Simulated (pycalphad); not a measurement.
# Phase fractions of Mg-1.7Cu-0.49Al (at.%)

Computed with pycalphad from the COST 507 light-alloy database (1999), at 1 atm. These are 1990s assessments: newer ones move some temperatures and phases. Phase fractions are per mole of atoms. Diffusion is slow at the low end, where real alloys seldom reach equilibrium.

| T (°C) | liquid | hcp | LAVES_C15 | CUMG2 |
|---|---|---|---|---|
| 637 | 1.000 | - | - | - |
| 597 | 0.303 | 0.697 | - | - |
| 557 | 0.174 | 0.826 | - | - |
| 517 | 0.124 | 0.876 | - | - |
| 477 | - | 0.959 | 0.022 | 0.019 |
| 437 | - | 0.959 | 0.022 | 0.019 |
| 397 | - | 0.959 | 0.023 | 0.019 |
| 357 | - | 0.958 | 0.023 | 0.019 |
| 317 | - | 0.958 | 0.023 | 0.019 |
| 277 | - | 0.958 | 0.023 | 0.019 |
| 237 | - | 0.958 | 0.023 | 0.019 |
| 197 | - | 0.957 | 0.023 | 0.020 |
| 157 | - | 0.957 | 0.023 | 0.020 |
| 117 | - | 0.957 | 0.023 | 0.021 |
| 77 | - | 0.957 | 0.022 | 0.021 |

Database names, with the compositions (at.%) that they take in these runs: LAVES_C15: Cu 45-47 Mg 33 Al 19-22; CUMG2: Mg 67 Cu 33.
